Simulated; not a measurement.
# A failed many-body run on C3N (honeycomb, ordered)

What is wrong with this input for C3N (honeycomb, ordered)?

Method: Bethe-Salpeter equation with static RPA screening on PBE, plane waves, PAW; PAW set soft_1.

## (1) Starting point

The cell holds 8 atoms: 2 N and 6 C. Cell: a = 4.859 Å, b = 4.859 Å, c = 23.200 Å, α = 90.0°, β = 90.0°, γ = 120.0°. Vacuum lies along c.

As a file:

```cif
data_structure
_symmetry_space_group_name_H-M 'P 1'
_symmetry_Int_Tables_number 1
_cell_length_a 4.8594
_cell_length_b 4.8594
_cell_length_c 23.2000
_cell_angle_alpha 90.000
_cell_angle_beta 90.000
_cell_angle_gamma 120.000
_cell_volume 474.45
loop_
_atom_site_label
_atom_site_type_symbol
_atom_site_fract_x
_atom_site_fract_y
_atom_site_fract_z
_atom_site_occupancy
N1 N 0.33333 0.66667 0.50000 1
N2 N 0.66667 0.33333 0.50000 1
C3 C 0.16665 0.33330 0.50000 1
C4 C 0.33330 0.16665 0.50000 1
C5 C 0.16665 0.83335 0.50000 1
C6 C 0.83335 0.16665 0.50000 1
C7 C 0.66670 0.83335 0.50000 1
C8 C 0.83335 0.66670 0.50000 1
```

The structure was relaxed with PBE. The runs that relaxed it are not among those shown. The default PAW set here is soft_1. Its files were made with PBE. The Coulomb interaction is cut off across the vacuum.

## (2) First try

Contents of input.yaml:

```yaml
crystal:
  lattice:
    - [4.8594418736, 0.0, 0.0]
    - [-2.4297209368, 4.2084001108, 0.0]
    - [0.0, 0.0, 23.2]
  atoms:
    - { symbol: "N", position: [0.3333333333, 0.6666666667, 0.5] }
    - { symbol: "N", position: [0.6666666667, 0.3333333333, 0.5] }
    - { symbol: C, position: [0.1666506101, 0.3333012201, 0.5] }
    - { symbol: C, position: [0.3333012201, 0.1666506101, 0.5] }
    - { symbol: C, position: [0.1666506101, 0.8333493899, 0.5] }
    - { symbol: C, position: [0.8333493899, 0.1666506101, 0.5] }
    - { symbol: C, position: [0.6666987799, 0.8333493899, 0.5] }
    - { symbol: C, position: [0.8333493899, 0.6666987799, 0.5] }
  periodic: [true, true, false]
kpoints:
  mp_grid: { grid: [3, 3, 1] }
hamiltonian:
  xc: pbe
  pseudopotentials: { kind: paw, paw: { folder: soft_1 } }
scf:
  occupations: { method: fixed }
gw:
  n_empty_bands: 500
  ecut_chi: 60
  qp_bands: [v2, c2]
  qp_kpoints: band_edges
  screening: { model: contour_deformation }
  q_mesh: [1, 1, 1]
  bse: { transition_bands: [v2, c2] }
```

Launch:

```
> dft run input.yaml --threads 4 --pin off --max-ram 17510MiB --backend cpu --events-out ev --progress --plain --runs-dir out
```

Numbers of over 12 decimals in the logs are rounded to 6 here.

Output:

```text
Error: inconsistent input (gw.bse, gw.q_mesh): the BSE direct kernel pairs every (k, k′) transition, so its q = k − k′ transfer set is the full k-mesh — a coarser gw.q_mesh cannot host it; drop q_mesh (the screening then runs on the k-mesh) or drop the bse: block
```

The job ended after 0.03 s (4 threads of Arm Neoverse V1, shared host; peak memory 0.033 GiB).

Q: What is the fault?

The run ended with an error.

The program's message: “Error: inconsistent input (gw.bse, gw.q_mesh): the BSE direct kernel pairs every (k, k′) transition, so its q = k − k′ transfer set is the full k-mesh — a coarser gw.q_mesh cannot host it; drop q_mesh …”

The fault: q mesh beside excitons. The electron-hole kernel needs every transfer of the k mesh.

## (3) A better input

Optical absorption needs the electron-hole interaction, solved here in a basis of vertical transitions on the mesh. The screening is rebuilt for this mesh, statically, with 272 empty bands and 100 eV, which need not match the G0W0 run that gave the shift.

input.yaml, the sections that differ from step 2:

```yaml
kpoints:
  mp_grid: { grid: [9, 9, 1] }
gw:
  n_empty_bands: 272
  ecut_chi: 100
  qp_bands: [v1, c1]
  qp_kpoints: []
  bse:
    transition_bands: [v2, c3]
    qp_source: scissors
    spin: both
    broadening: 0.05
    e_max: 5
    de: 0.05
    n_excitons: 12
    scissors: 0.625
# crystal, hamiltonian, scf: as in step 2
```

Output:

```text
[...]
Crystal: 8 atoms, lattice volume = 474.451 Å³
Basis set: ecut = 420 eV, 9251 PW (Γ)
Bands: 25, of which v1, the nominal top of the filled ones, is band 17 counted from 1 (16 counted from 0)
Symmetry: 24 space group operations
[...]
k-points: 12 of 81
[...]
SCF iter   1: F=—  HF=-2275.500198 eV  |F-HF|=—  |Δ(HF+E_count)|=         —  Δρ=4.76e-2  dr2=8.88e0  ethr=3.10e-3  ⟨swp⟩=6.8  Hψ=1759  notcnv=0  defer=71
[...]
SCF iter   8: F=-2271.844081 eV  HF=-2271.844081 eV  |F-HF|=5.87e-8  |Δ(HF+E_count)|=   1.31e-6  Δρ=5.25e-6  dr2=8.74e-8  ethr=2.94e-10  ⟨swp⟩=22.7  Hψ=3357  notcnv=0
SCF 1 converged in 8 iterations: F = -2271.844081 eV  dr2 = 8.74e-8
[...]
NSCF: frozen V_eff on 12 k-points
G₀W₀ screening: q 1/12
[... further progress lines ...]
BSE kernel: spin channel 1/2
BSE solve: spin channel 1/2
BSE kernel: spin channel 2/2
BSE solve: spin channel 2/2
[...]
no quasiparticle row is asked (gw.qp_kpoints: []): no self-energy is formed
--- BSE, the full Hamiltonian: transition bands 16..20 (1-based), QP source scissors Δ = 0.6250 eV, η = 0.0500 eV ---
  direct gap over the transition bands E_g = 2.1271 eV
  independent-particle ε₂ (isotropic): the first peak in photon energy that reaches 0.5 of the largest value on the photon grid stands at 2.1500 eV
  singlet: D = 493 transitions (at most N_k N_v N_c = 81·3·4), matrices of 0.17 MB by symmetry, their asymmetry as assembled 3.52e-13
    solver: dense (493 poles)
    ε₂ (isotropic): the first peak in photon energy that reaches 0.5 of the largest value on the photon grid stands at 1.4000 eV
    lowest excitons Ω (binding E_g − Ω): Ω1 = 1.3262 eV (0.8009 eV) Ω2 = 1.3262 eV (0.8009 eV) Ω3 = 1.3341 eV (0.7930 eV)
  triplet (exchange-off; dark — its exciton energies are the physical product): D = 493 transitions (at most N_k N_v N_c = 81·3·4), matrices of 0.17 MB by symmetry, their asymmetry as assembled 3.52e-13
    solver: dense (493 poles)
[...]
[key lines of the parts left out:]
SCF converged after 8 iterations
Free energy (F): -2271.844081 eV
Fermi energy:    -3.192816 eV
```

Elapsed: 4.3 min, on 4 threads; peak memory 2.7 GiB.

Reading the cycles: dr2 is the Hartree energy of the density residual (eV), the measure of convergence; HF is the Harris–Foulkes estimate of the energy, which meets the free energy F at convergence.

This step gave:

```yaml
lowest_singlet_exciton: 1.326 eV
binding_of_the_lowest_state_below_the_direct_gap: 0.8009 eV
first_strong_exciton_over_a_fiftieth_of_the_strongest_listed: 1.408 eV
direct_gap_of_the_transition_levels: 2.127 eV
transitions_in_the_window: 493
lowest_triplet_exciton: 1.279 eV
triplet_binding: 0.8486 eV
```

The lowest singlet stands at 1.326 eV, 0.801 eV under the least direct gap on its mesh.

## (4) What came out

| Property | Result |
| --- | --- |
| first try | refused after 0.03 s |
| better run | lowest singlet 1.33 eV (9×9×1 mesh, bands v2 to c3, scissors 0.625 eV, screening to 100 eV, broadening 0.05 eV) |

What this shows: Without the fault the step runs. The lowest singlet lies at 1.326 eV, 0.801 eV below the direct gap of 2.127 eV; it is dark (under 2 % of the strongest listed), and the first strong state is at 1.408 eV.

[Paths, hosts, dates, memory and timing lines, banners, echoed tables and standing remarks are left out of the program output.]

[Logs are printed without paths, hosts, clocks, repeated set-up lines and the standing remarks that a program may print on its own settings, such as how far it seeks lower states.]

[Runs of the session that timed out or met a known fault of the program may be left out.]

[Cells called generated may have been cut or substituted from an entry of the Crystallography Open Database or the Materials Project.]

[Hosts, paths, dates, database ids (printed as entryN), source tags and the programs' standing remarks are cut or masked in the printed files.]
